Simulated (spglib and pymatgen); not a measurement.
Space group P4₂/mnm (No. 136); a = 7.098 Å, b = 7.098 Å, c = 3.539 Å, α = 90.00°, β = 90.00°, γ = 90.00°

```
atom  site  symmetry       x       y       z
----  ----  --------  ------  ------  ------
Yb      2b      m.mm  0.0000  0.0000  0.5000
Ni      8i       m..  0.0814  0.3323  0.0000
P       4g      m.2m  0.2770  0.2770  0.5000
```

Question: Which lines does a powder of this crystal give with Ag Kα radiation (λ = 0.560885 Å)?

Answer: Simulated powder pattern, Ag Kα, λ = 0.560885 Å (kinematic, ideal powder, no thermal factors, no anomalous dispersion; the 30 strongest lines at most, above 1 %, up to 2θ = 30°):

```tsv
2θ (°)	I/Imax (%)	hkl
6.41	6.6	(110)
9.06	11	(200)
10.16	17	(101)
11.13	2.9	(111)
12.83	9.7	(220)
13.63	100	(211)
14.35	45	(310)
15.75	17	(221)
16.38	3.6	(320)
17.02	19	(311)
18.24	18	(002)
18.75	9.8	(410)
18.76	4.1	(321)
19.30	5.1	(330)
20.35	3.8	(420)
20.40	3.3	(202)
20.87	15	(411)
22.36	4.4	(222)
23.24	4.7	(510)
23.29	22	(312)
24.57	3.1	(520)
24.58	27	(431)+(501)
25.83	3.7	(440)
26.25	8.1	(521)
26.27	6.5	(412)
26.67	3.8	(332)
27.46	3.1	(422)
28.94	7.9	(620)
29.38	10	(213)
29.70	4.4	(512)
```

The structure is the DFT-relaxed one (GGA, GGA+U or r2SCAN) of Materials Project entry mp-16066. (spglib and pymatgen; tolerance 0.01 Å.)
